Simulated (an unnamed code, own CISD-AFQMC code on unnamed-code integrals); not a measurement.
CH4Si, SMILES `C=[SiH2]` (charge 0, multiplicity 1).

Z-matrix (Å, degrees):
```
Si
C 1 1.7009
H 2 1.0823 1 122.25
H 2 1.0823 3 115.50 1 180.00
H 1 1.4730 2 122.63 3 0.00
H 1 1.4730 5 114.74 2 180.00
```
Charge 0, multiplicity 1.

Frozen-core energies in cc-pVTZ from the unnamed code at a geometry from B3LYP-D3(BJ)/def2-TZVP; the HF reference has <S^2> = 0.00 (restricted, and unstable towards unrestricted orbitals) and the T1 diagnostic is 0.014.

| level | energy (Ha) |
|---|---|
| HF | -329.08663 |
| MP2 | -329.38259 |
| CCSD | -329.41255 |
| CCSD(T) | -329.42699 |

Estimate the energies of CCSDT, phaseless AFQMC, CISD trial (own CISD-AFQMC code on the unnamed code integrals; ±0.40 mHa) and CCSDT(Q), and give each level's difference from CCSDT(Q).


```
level                                                                             energy (Ha)  difference from CCSDT(Q) (mHa)
--------------------------------------------------------------------------------  -----------  ------------------------------
MP2                                                                                -329.38259                           46.23
CCSD                                                                               -329.41255                           16.27
CCSD(T)                                                                            -329.42699                            1.83
CCSDT                                                                              -329.42789                            0.93
phaseless AFQMC, CISD trial (own CISD-AFQMC code on the unnamed code integrals; ±0.40 mHa)   -329.42813                            0.69
CCSDT(Q)                                                                           -329.42882                            0.00
```
